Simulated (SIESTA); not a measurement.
Worked example: self-consistent single point of BeO (P6_3mc, 8 atoms in the cell) in SIESTA.

Level of theory: SIESTA with GGA PBE, numerical atomic orbitals TZP, PseudoDojo PBE standard norm-conserving potentials (rewritten from UPF to PSML).

The change in words: lattice scaled by 0.98. Reference geometry:
```
CELL_PARAMETERS angstrom
      2.68308     0.00000     0.00000
     -1.34154     2.32362     0.00000
      0.00000     0.00000     8.78372
ATOMIC_POSITIONS crystal
  Be 0.00000 0.00000 0.00000
  Be 0.00000 0.00000 0.50000
  Be 0.66667 0.33333 0.75018
  Be 0.33333 0.66667 0.25018
  O  0.00000 0.00000 0.81216
  O  0.00000 0.00000 0.31216
  O  0.66667 0.33333 0.56329
  O  0.33333 0.66667 0.06329
```

Reference input (self-consistent single point, DFT, GGA PBE, numerical atomic orbitals TZP, PseudoDojo PBE standard norm-conserving potentials (rewritten from UPF to PSML)): XC.functional = GGA; XC.authors = PBE; potentials = PseudoDojo PBE standard; PAO.BasisSize = TZP; PAO.EnergyShift = 0.01 Ry; MeshCutoff = 350 Ry; kgrid.MonkhorstPack = 7 7 2; OccupationFunction = MP; OccupationMPOrder = 0; ElectronicTemperature = 200 meV; PAO.Polarization.NonPerturbative = true; MaxSCFIterations = 150. This run's input differs from it in these lines:

```diff
@@ -12,5 +12,5 @@
 %block LatticeVectors
-     2.683080000    0.000000000    0.000000000
-    -1.341540000    2.323615000    0.000000000
-     0.000000000    0.000000000    8.783716000
+     2.629418000    0.000000000    0.000000000
+    -1.314709000    2.277143000    0.000000000
+     0.000000000    0.000000000    8.608042000
 %endblock LatticeVectors
@@ -19,9 +19,9 @@
      0.000000000    0.000000000    0.000000000  1
-     0.000000000    0.000000000    4.391858000  1
-     1.341541342    0.774537559    6.589368069  1
-    -0.000001342    1.549077441    2.197510069  1
-     0.000000000    0.000000000    7.133782787  2
-     0.000000000    0.000000000    2.741924787  2
-     1.341541342    0.774537559    4.947779386  2
-    -0.000001342    1.549077441    0.555921386  2
+     0.000000000    0.000000000    4.304021000  1
+     1.314710315    0.759046908    6.457580948  1
+    -0.000001315    1.518096092    2.153559948  1
+     0.000000000    0.000000000    6.991107391  2
+     0.000000000    0.000000000    2.687086391  2
+     1.314710315    0.759046908    4.848823978  2
+    -0.000001315    1.518096092    0.544802978  2
 %endblock AtomicCoordinatesAndAtomicSpecies
```

Output (repeated stretches shortened):

```
        iscf     Eharris(eV)        E_KS(eV)     FreeEng(eV)     dDmax    Ef(eV) dHmax(eV)
   scf:    1    -3271.504750    -3328.037406    -3328.037406  1.151746 -9.111851  3.801137
   scf:    2    -3329.698870    -3328.950997    -3328.950997  0.043940 -8.877068  2.082525
   scf:    3    -3329.422225    -3329.302208    -3329.302208  0.057083 -8.393401  1.082637
   scf:    4    -3329.321509    -3329.313521    -3329.313521  0.091430 -7.695288  0.058550
   scf:    5    -3329.313614    -3329.313684    -3329.313684  0.004991 -7.721914  0.013951
   scf:    6    -3329.313730    -3329.313709    -3329.313709  0.000463 -7.722445  0.010315
   scf:    7    -3329.313737    -3329.313727    -3329.313727  0.000743 -7.722944  0.000918
   scf:    8    -3329.313727    -3329.313727    -3329.313727  0.000114 -7.723480  0.000903
   scf:    9    -3329.313727    -3329.313727    -3329.313727  0.000031 -7.722997  0.000055
SCF Convergence by DM+H criterion
max |DM_out - DM_in|         :     0.0000313947
max |H_out - H_in|      (eV) :     0.0000551393
SCF cycle converged after 9 iterations

Using DM_out to compute the final energy and forces

siesta: E_KS(eV) =            -3329.3137

siesta: E_KS - E_eggbox =     -3329.3137

siesta: Atomic forces (eV/Ang):
     1    0.000118   -0.000068    0.131611
     2   -0.000118    0.000068    0.131611
     3    0.000136   -0.000078   -0.093910
     4   -0.000136    0.000078   -0.093910
     5   -0.000087    0.000051    0.126515
     6    0.000087   -0.000051    0.126515
     7    0.000045   -0.000026   -0.181696
     8   -0.000045    0.000026   -0.181696
   Tot   -0.000000    0.000000   -0.034959
   Max    0.181696
   Res    0.079141    sqrt( Sum f_i^2 / 3N )
   Max    0.181696    constrained

   [... lines left out ...]
siesta: FreeEng =     -3329.313727
siesta: Cell volume =         51.541175 Ang**3
siesta:         194.44812020        193.15454934  kBar
   [... lines left out ...]

              0.013

mulliken: Qtot =       40.000

Mulliken Atomic Populations:
Atom #   charge [q] valence [e]  Species
     1     0.493736    3.506264  Be
     2     0.493736    3.506264  Be
     3     0.420411    3.579589  Be
     4     0.420411    3.579589  Be
     5    -0.469627    6.469627  O
     6    -0.469627    6.469627  O
     7    -0.444521    6.444521  O
     8    -0.444521    6.444521  O
 Total     0.000000
```

The run converged in 9 iterations. Against the reference run the free energy goes up by 32.0 meV/atom, the pressure goes from 5.07 to 19.44 GPa, the largest force goes from 0.263 to 0.182 eV/Å and the gap on the mesh goes from 7.646 to 8.295 eV.

The starting cell was generated: these elements placed on a structure prototype, without a prior relaxation; it need not be a known phase or ordering of this composition. Its lattice was rescaled by a random factor within 2.5 % of one. For this run, on top of that: lattice scaled by 0.98. Values carry the incompleteness of an atom-centred basis. With a pressure of about 19 GPa the cell is away from its equilibrium volume at this level.

Cost on one core of a shared machine: roughly 40 s.
